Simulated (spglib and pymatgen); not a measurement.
Simulated powder pattern, Cu Kα, λ = 1.54184 Å (kinematic, ideal powder, no thermal factors, no anomalous dispersion; the 14 strongest lines at most, above 1 %, up to 2θ = 90°):

```
2θ (°)  I/Imax (%)
------  ----------
24.71           12
27.51           36
34.96           10
43.28          100
45.27           10
50.27           32
50.67           16
56.80          5.4
58.26         10.0
63.04          4.0
69.94          6.1
73.84          9.8
74.16           19
89.64           24
```

To which candidate does the pattern belong?
A) La2Ni7, R-3m, hexagonal axes (No. 166), a = b = 5.0160 Å, c = 36.9762 Å, α = β = 90.00°, γ = 120.00°
B) Ge3Pt2, Pnma (No. 62), a = 16.3836 Å, b = 3.4687 Å, c = 6.2048 Å, α = β = γ = 90.00°
C) Ni3Pt, I4/mmm (No. 139), a = b = 3.6297 Å, c = 7.2068 Å, α = β = γ = 90.00°
D) Ce7Pt3, P6₃mc (No. 186), a = b = 9.9770 Å, c = 6.1765 Å, α = β = 90.00°, γ = 120.00°

C, Ni3Pt, I4/mmm (No. 139), a = b = 3.6297 Å, c = 7.2068 Å, α = β = γ = 90.00°

Other candidates: La2Ni7, DFT-relaxed, Materials Project mp-1188908; Ge3Pt2, DFT-relaxed, Materials Project mp-542587; Ce7Pt3, DFT-relaxed, Materials Project mp-1182329.

Coordinates from mp-1100766 of the Materials Project (computed, not measured). Analysis: spglib and pymatgen, 0.01 Å.
